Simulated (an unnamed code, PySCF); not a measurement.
Bond stretch in NaH, singlet. Each curve is given relative to its own lowest point near equilibrium.

| R / Å | A | B | C | D |
|---|---|---|---|---|
| 1.41 | 23.3 | 41.9 | 36.1 | 41.9 |
| 1.53 | 5.3 | 21.1 | 17.5 | 21.1 |
| 1.64 | 0.0 | 9.5 | 7.4 | 9.5 |
| 1.70 | 0.6 | 5.4 | 4.0 | 5.4 |
| 1.76 | 3.1 | 2.7 | 1.8 | 2.7 |
| 1.82 | 7.2 | 0.9 | 0.5 | 0.9 |
| 1.89 | 13.7 | 0.1 | 0.0 | 0.1 |
| 1.93 | 18.1 | 0.0 | 0.1 | 0.0 |
| 1.98 | 24.2 | 0.3 | 0.6 | 0.3 |
| 2.07 | 36.2 | 1.8 | 2.2 | 1.8 |
| 2.22 | 58.5 | 6.1 | 6.4 | 6.1 |
| 2.37 | 81.8 | 12.0 | 11.9 | 11.8 |
| 2.53 | 106.0 | 19.1 | 18.3 | 17.2 |
| 2.85 | 149.0 | 34.4 | 31.4 | 24.6 |
| 3.13 | 178.8 | 47.5 | 41.5 | 28.4 |
| 3.45 | 204.3 | 61.4 | 50.1 | 30.9 |
| 3.78 | 223.1 | 74.2 | 56.4 | 32.2 |
| 4.19 | 239.5 | 88.1 | 61.6 | 33.1 |
| 4.63 | 251.9 | 100.6 | 65.0 | 33.4 |
| 5.15 | 262.6 | 112.6 | 67.3 | 33.6 |
| 5.66 | 270.6 | 122.2 | 67.9 | 33.7 |
| 6.69 | 282.5 | 136.2 | 68.0 | 33.7 |
| 7.53 | 289.6 | 144.0 | 68.0 | 33.7 |

Energies in mEh.

Problem. Assign the columns to these levels of theory: RHF/aug-cc-pVQZ in the unnamed code; restricted Hartree-Fock/STO-3G run with PySCF; UHF/aug-cc-pVQZ (unnamed code); unrestricted PBE/aug-cc-pVQZ (unnamed code).

Solution. A is RHF/STO-3G; B is RHF; C is UKS-PBE; D is UHF.

The restricted form behind RHF/STO-3G, RHF keeps the bonding electrons paired and can't separate into open-shell fragments. The unrestricted determinant behind UKS-PBE is spin-contaminated at 3.13 to 7.53 Å (<S²> up to 1.0, against 0.00 for a pure singlet). The unrestricted determinant behind UHF is spin-contaminated at 2.37 to 7.53 Å (<S²> up to 1.0, against 0.00 for a pure singlet).
